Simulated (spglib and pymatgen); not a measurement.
Simulated powder pattern, Fe Kα, λ = 1.93735 Å (kinematic, ideal powder, no thermal factors, no anomalous dispersion; the 14 strongest lines at most, above 1 %, up to 2θ = 90°):

```json
[
 {"2θ (°)": "26.38", "I/Imax (%)": "17"},
 {"2θ (°)": "28.72", "I/Imax (%)": "34"},
 {"2θ (°)": "29.89", "I/Imax (%)": "93"},
 {"2θ (°)": "31.00", "I/Imax (%)": "47"},
 {"2θ (°)": "33.25", "I/Imax (%)": "100"},
 {"2θ (°)": "36.52", "I/Imax (%)": "49"},
 {"2θ (°)": "38.19", "I/Imax (%)": "46"},
 {"2θ (°)": "41.93", "I/Imax (%)": "26"},
 {"2θ (°)": "48.48", "I/Imax (%)": "15"},
 {"2θ (°)": "49.36", "I/Imax (%)": "36"},
 {"2θ (°)": "49.98", "I/Imax (%)": "27"},
 {"2θ (°)": "64.07", "I/Imax (%)": "32"},
 {"2θ (°)": "64.24", "I/Imax (%)": "15"},
 {"2θ (°)": "70.71", "I/Imax (%)": "14"}
]
```

Q: To which candidate does the pattern belong?
(A) RbAlH4, Pnma (No. 62), a = 9.3424 Å, b = 5.8107 Å, c = 7.5620 Å, α = β = γ = 90.00°
(B) RbGa2Au3, Pnma (No. 62), a = 13.6355 Å, b = 5.6935 Å, c = 7.1948 Å, α = β = γ = 90.00°
(C) RbGaH4, Pnma (No. 62), a = 9.7179 Å, b = 5.9214 Å, c = 7.8123 Å, α = β = γ = 90.00°
(D) CsGaH4, Pnma (No. 62), a = 10.1964 Å, b = 6.1049 Å, c = 8.1117 Å, α = β = γ = 90.00°

A: C, RbGaH4, Pnma (No. 62), a = 9.7179 Å, b = 5.9214 Å, c = 7.8123 Å, α = β = γ = 90.00°

Other candidates: RbAlH4, DFT-relaxed, Materials Project mp-1209241; RbGa2Au3, DFT-relaxed, Materials Project mp-1191301; CsGaH4, DFT-relaxed, Materials Project mp-1191351.

Structure: Materials Project mp-1191353, relaxed with DFT. (spglib and pymatgen; tolerance 0.01 Å.)
